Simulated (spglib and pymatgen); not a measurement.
Total pair distribution g(r) of the ideal crystal, all pairs weighted alike, broadened by a Gaussian of σ = 0.08 Å:

```
r (Å) | g(r)
      2.3 |  0.00
      2.4 |  0.01
      2.5 | # 0.19
      2.6 | ############# 1.68
      2.7 | ############################## 3.94
      2.8 | ##################### 2.73
      2.9 | ######## 1.06
      3.0 | ######### 1.16
      3.1 | ####### 0.98
      3.2 | ##### 0.67
      3.3 | #### 0.51
      3.4 | ## 0.24
      3.5 | ### 0.41
      3.6 | ######## 1.10
      3.7 | ################ 2.06
      3.8 | ############# 1.68
      3.9 | ############### 1.91
      4.0 | ############### 2.02
      4.1 | ####### 0.97
      4.2 | ###### 0.77
      4.3 | ###### 0.85
      4.4 | #### 0.55
      4.5 | ### 0.45
      4.6 | ##### 0.63
      4.7 | ######## 1.02
      4.8 | ########### 1.44
      4.9 | ######## 1.10
      5.0 | ###### 0.75
      5.1 | ##### 0.65
      5.2 | #### 0.46
      5.3 | ##### 0.65
      5.4 | ####### 0.90
      5.5 | ####### 0.86
      5.6 | ####### 0.94
      5.7 | ######## 1.05
      5.8 | ###### 0.76
      5.9 | ##### 0.71
      6.0 | ######## 1.00
```

Task: To which candidate does the pair distribution belong?
A. Ho3GaS6, Cmc2₁ (No. 36), a = 10.6187 Å, b = 13.2066 Å, c = 6.4169 Å, α = β = γ = 90.00°
B. Pb3SO6, Cmcm (No. 63), a = 10.3901 Å, b = 12.3743 Å, c = 6.0318 Å, α = β = γ = 90.00°
C. Ho2PbS4, Pnma (No. 62), a = 12.0269 Å, b = 3.9567 Å, c = 14.3551 Å, α = β = γ = 90.00°
D. PbSO3, Pnma (No. 62), a = 8.0540 Å, b = 5.5703 Å, c = 6.9071 Å, α = β = γ = 90.00°

Result: C, Ho2PbS4, Pnma (No. 62), a = 12.0269 Å, b = 3.9567 Å, c = 14.3551 Å, α = β = γ = 90.00°

Other candidates: Pb3SO6, DFT-relaxed, Materials Project mp-22577; PbSO3, DFT-relaxed, Materials Project mp-20507; Ho3GaS6, DFT-relaxed, Materials Project mp-1189051.

Coordinates from mp-1193815 of the Materials Project (computed, not measured). By spglib and pymatgen, symprec 0.01 Å.
